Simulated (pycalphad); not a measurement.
Computed with pycalphad from the COST 507 light-alloy database (1999), at 1 atm. The data set is of 1999 and partly superseded. Phase fractions are per mole of atoms.

Give the equilibrium state of Ta-18.3Al (at.%) at 2600 K.

liquid, fraction 0.558, with 28.5 Al at.%; bcc, fraction 0.442, with 5.5 Al at.%.

Give the equilibrium state of Ta-18.3Al (at.%) at 1650 K.

SIGMA, fraction 0.600, with 27.0 Al at.%; bcc, fraction 0.400, with 5.2 Al at.%.

Database names, with the compositions (at.%) that they take in these runs: SIGMA: Ta 72 Al 27.
